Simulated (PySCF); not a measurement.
Ligand exchange on a metal centre used in film growth or etching (Mo Cl-CH3). Gas-phase values, no solvent. One relaxed conformer stands for each flexible species; it need not be the lowest.

These are TPSSh-D3(BJ)/def2-TZVP // PBE-D3(BJ)/def2-SVP (PySCF) values and carry that method's errors. 

| species | HOMO (eV) | coordination number |
|---|---|---|
| 0 of 6 Cl replaced by CH3 ([Mo(Cl)6]) | -8.49 | 6 |
| 1 of 6 Cl replaced by CH3 | -7.46 | 6 |
| 2 of 6 Cl replaced by CH3 ([Mo(Cl)4(CH3)2]) | -7.70 | 6 |
| 3 of 6 Cl replaced by CH3 ([Mo(Cl)3(CH3)3]) | -7.27 | 6 |
| 4 of 6 Cl replaced by CH3 | -6.74 | 6 |
| 5 of 6 Cl replaced by CH3 | -6.89 | 6 |
| 6 of 6 Cl replaced by CH3 | -6.36 | 6 |
